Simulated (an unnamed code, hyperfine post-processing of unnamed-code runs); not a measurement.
# A contact shift by hand: 7Li in LiV2P2HO9

A spin-polarised calculation (DFT, PBEsol+U, plane-wave PAW, default files (PAW set soft_2), collinear spin, scalar-relativistic; the unnamed code) with all V moments parallel (S = 1 each) puts a spin density ρ↑ − ρ↓ of -0.002455 e/Å³, counted along the moments, at one Li nucleus (3 V through links of 90 to 91° (4) and 136° (1)). Take g = 2, spin-only moments and Θ = 0 K (a pure Curie law); γ/2π of 7Li is 16.5483 MHz/T.

**Task.** Find the contact field, the hyperfine constant and the contact shift at 320 K and 380 K, supposing that the crystal is a paramagnet with these local moments at both.

1. A spin density ρ_s carries a moment density μB ρ_s, and the contact field is B_c = (2μ₀/3) μB ρ_s. For 1 e/Å³ that is 7.769 T, so B_c = -0.01907 T.

2. With H = A S·I summed over the ions, A = γB_c/(2πS) = 16.5483 × −0.01907 / 1 = -0.316 MHz.

3. In a field B0 the paramagnet reaches only a fraction of saturation, M/M_sat = g μB (S + 1) B0 / [3 k_B (T − Θ)]. At 320 K this is 2.7988e-03 per tesla, or 3.27 % at 11.7 T.

4. The shift is that fraction of B_c over B0, so B0 drops out: δ = -0.01907 × 2.7988e-03 × 10⁶ = -53 ppm at 320 K.

5. At 380 K it scales by (320 − Θ)/(380 − Θ) = 0.842, to -45 ppm.

6. The sign says that the spin at the nucleus is opposite to the V moments, as where spin polarisation outweighs delocalisation. Over this level and the 2 others of the session's ladder with the same moment and an open gap (any hybrids aside), the field runs from -0.0191 to -0.0168 T. Spin flips in this cell gave a rough Θ of 180 K, not relied on, which would scale the first shift by 2.29. Orbital and pseudocontact parts are not included.

Wall times in the study that this comes from, which may hold more runs than are used here (unnamed code, PBEsol+U, spin-polarised, LiV2P2HO9, 30 atoms, cutoff 420 eV), all on 4 threads of Arm Neoverse N1, shared host:

| run | k-mesh | runs | wall time |
| --- | --- | --- | --- |
| relaxation of atoms and fields at the nuclei | 4×3×3 | 1 | 8.5 min |
| SCF and fields at the nuclei | 4×4×3 | 5 | 4 to 27 min each |

[Hosts, paths, dates, database ids (printed as entryN), source tags and the programs' standing remarks are cut or masked in the printed files.]
